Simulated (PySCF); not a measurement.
Gas-phase reaction: 3 C4H8 (isobutene) ⇌ 2 C4H10 (n-butane) + 2 C2H2 (acetylene)

Computed with PySCF and rigid-rotor harmonic-oscillator thermochemistry at 1 bar. Table values come from the NASA 1993 polynomials. † marks an energy on the PBE0/def2-TZVP geometry and frequencies; other levels use their own. 6-31G* has spherical d functions here. All species are closed-shell singlets.

Levels: a) ωB97X-V/def2-TZVP†; b) LDA/def2-TZVP†; c) HF/6-31G*; d) PBE0/def2-TZVP; e) PBE0/def2-SVP†.

Order the levels by the distance of their ΔH°(298 K) from the table for this reaction, closest first.

c (-4 kJ), a (+19 kJ), d (+37 kJ), e (+54 kJ), b (+86 kJ)

The table gives 256 kJ. The order holds for this reaction alone, and for the 1993 entries, some of which have been revised since.
